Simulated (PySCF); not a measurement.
Gas-phase reaction: 2 GaH₂Cl + Cl₂ + 2 HO₂ → 2 GaHCl₂ + 2 H₂O₂

Method: PySCF energies plus ideal-gas RRHO corrections (1 bar). S°(298 K) at PBE0/def2-TZVP differs from the NASA 1993 table for H₂O₂ (-8 J/mol/K); whether the harmonic model or the table's entry is off was not settled. † marks an energy on the PBE0/def2-TZVP geometry and frequencies; other levels use their own. CCSD(T) freezes the core. 6-31G* has spherical d functions here. Open shells (unrestricted): HO₂ (multiplicity 2); the rest are closed-shell singlets. B3LYP is the form with VWN-RPA correlation. Ga: all electrons, no relativistic terms. No R ln 2 is added for the mirror-image form of H₂O₂. GaH₂Cl, GaHCl₂: computed as isolated molecules; such fragments, hydroxides, amides, oligomers or adducts are transient or little studied in the gas. CCSD(T) isn't extrapolated to the basis-set limit; its ΔH°(298 K) is -674.9 kJ in def2-SVP and -683.4 kJ in def2-TZVPP. The harmonic model lacks anharmonicity and excited electronic states, which grow with temperature; levels with a mode under 35 cm⁻¹ are left out. Internal rotation in H₂O₂ is treated as a harmonic vibration of one conformer, which makes the entropy rough.

```
level                ΔE electronic, kJ  ΔH°(298 K), kJ  ΔS°(298 K), J/K  ΔG°(1600 K), kJ
-------------------  -----------------  --------------  ---------------  ---------------
B3LYP/6-31G*                      -632            -600             -154             -360
CCSD(T)/def2-SVP†                 -708            -675             -155             -433
CCSD(T)/def2-TZVPP†               -717            -683             -155             -441
PBE0/def2-QZVP†                   -674            -640             -155             -398
PBE0/def2-SVP†                    -682            -649             -155             -406
PBE0/def2-TZVP                    -668            -635             -155             -392
```
ΔH° is lowest at CCSD(T)/def2-TZVPP† and highest at B3LYP/6-31G*. No reference value is set beside these.
